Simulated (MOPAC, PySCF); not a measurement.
H$_{6}$N$_{2}$Si$_{2}$, SMILES `[H]/N=[SiH]/N[SiH3]` (N–Si–N–Si torsion 180°), neutral singlet in the gas phase. 

Cartesian coordinates (Å):
SMILES: [SiH3]N/[SiH]=N/[H]
```xyz
10

N     -2.7106    -0.5317    -0.2719
Si    -1.3393     0.2304     0.0777
N      0.1440    -0.5079    -0.3313
Si     1.7786     0.0660    -0.0845
H     -3.6045    -0.1029    -0.0327
H     -1.0221     1.5392     0.7301
H      0.0337    -1.4165    -0.7861
H      2.5527    -0.8834     0.7728
H      1.6735     1.3913     0.5915
H      2.4942     0.2155    -1.3888
```
Charge 0, spin multiplicity 1.

All levels are single points at this geometry (PBE-D3(BJ)/def2-TZVP); Pople sets use spherical d functions. Orbital energies aren't observables, and empty levels follow the basis.

```json
[
 {"level": "PBE-D3(BJ)/def2-TZVP in PySCF", "HOMO (eV)": "-5.79", "LUMO (eV)": "-1.45", "gap (eV)": "4.34", "dipole (D)": "2.14", "vertical IE, Delta-SCF (eV)": "8.81"},
 {"level": "B3LYP/6-311+G** in PySCF", "HOMO (eV)": "-6.79", "LUMO (eV)": "-0.96", "gap (eV)": "5.83", "dipole (D)": "2.64", "vertical IE, Delta-SCF (eV)": "–"},
 {"level": "B3LYP/LANL2DZ in PySCF", "HOMO (eV)": "-6.60", "LUMO (eV)": "-0.67", "gap (eV)": "5.93", "dipole (D)": "2.69", "vertical IE, Delta-SCF (eV)": "–"},
 {"level": "BP86/6-31G* in PySCF", "HOMO (eV)": "-5.60", "LUMO (eV)": "-1.08", "gap (eV)": "4.53", "dipole (D)": "1.90", "vertical IE, Delta-SCF (eV)": "–"},
 {"level": "SVWN5/6-31G* in PySCF", "HOMO (eV)": "-5.63", "LUMO (eV)": "-1.16", "gap (eV)": "4.47", "dipole (D)": "1.93", "vertical IE, Delta-SCF (eV)": "8.80"},
 {"level": "HF/3-21G in PySCF", "HOMO (eV)": "-9.27", "LUMO (eV)": "3.39", "gap (eV)": "12.65", "dipole (D)": "2.41", "vertical IE, Delta-SCF (eV)": "–"},
 {"level": "HF/6-31G* in PySCF", "HOMO (eV)": "-9.51", "LUMO (eV)": "3.11", "gap (eV)": "12.62", "dipole (D)": "2.74", "vertical IE, Delta-SCF (eV)": "7.38"},
 {"level": "HF/STO-3G in PySCF", "HOMO (eV)": "-5.89", "LUMO (eV)": "8.12", "gap (eV)": "14.01", "dipole (D)": "2.61", "vertical IE, Delta-SCF (eV)": "–"},
 {"level": "PM3 in MOPAC", "HOMO (eV)": "-8.17", "LUMO (eV)": "0.01", "gap (eV)": "8.18", "dipole (D)": "2.07", "vertical IE, Delta-SCF (eV)": "–"}
]
```
